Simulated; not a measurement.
System: AlCl₂, charge 1, multiplicity 1. SMILES of the parent species: [Cl][Al][Cl]
Geometry from a B3LYP-D3(BJ)/def2-TZVP optimisation:
```
Al
Cl 1 2.0033
Cl 1 2.0033 2 180.00
```
Charge +1, spin multiplicity 1.

Parts of the frozen-core correlation energy in STO-3G (hartree). Frozen orbitals: 15; correlated occupied orbitals by spin: 8 and 8; virtual: 4 and 4. Spin-orbit coupling is left out. No relativistic terms.

| term | value |
|---|---|
| reference (HF) | -1148.10380 |
| MP2 opposite-spin | ? |
| MP2 same-spin | ? |
| CCSD correlation | ? |
| (T) | -0.00290 |
| FCI minus CCSD(T) | -0.00049 |
| T1 diagnostic | 0.015 |
| largest doubles amplitude | 0.072 |

Task: Complete the blanks.

Result: 
- MP2 opposite-spin, value: -0.02957
- MP2 same-spin, value: -0.00786
- CCSD correlation, value: -0.04572
